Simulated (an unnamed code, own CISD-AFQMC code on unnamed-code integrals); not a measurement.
CH2O, SMILES `C=O` (lower singlet) (charge 0, multiplicity 1). This singlet lies 3.25 eV below the relaxed triplet at the level composite: frozen-core CCSD(T) with HF/cc-pVQZ and the correlation energy extrapolated as X^-3 from cc-pVTZ and cc-pVQZ, plus phaseless AFQMC minus CCSD(T) in cc-pVTZ // B3LYP-D3(BJ)/def2-TZVP (unnamed code).

Cartesian coordinates (Å):
SMILES: C=O
```xyz
4

C     -0.0057     0.0009     0.2359
O      1.1735    -0.1820     0.3509
H     -0.7215    -0.8360     0.1172
H     -0.4462     1.0171     0.2418
```
Charge 0, spin multiplicity 1.

Frozen-core energies in cc-pVDZ from the unnamed code at a geometry from B3LYP-D3(BJ)/def2-TZVP; the HF reference has <S^2> = 0.00 and the T1 diagnostic is 0.016.

```tsv
level	energy (Ha)	difference from CCSDTQ (mHa)
HF	-113.87663	343.06
MP2	-114.19262	27.08
CCSD	-114.20853	11.17
CCSD(T)	-114.21834	1.36
CCSDT	-114.21881	0.89
CCSDT(Q)	-114.21983	-0.13
phaseless AFQMC, CISD trial (own CISD-AFQMC code on the unnamed code integrals; ±0.39 mHa)	-114.21964	0.06
CCSDTQ	-114.21970	0.00
```
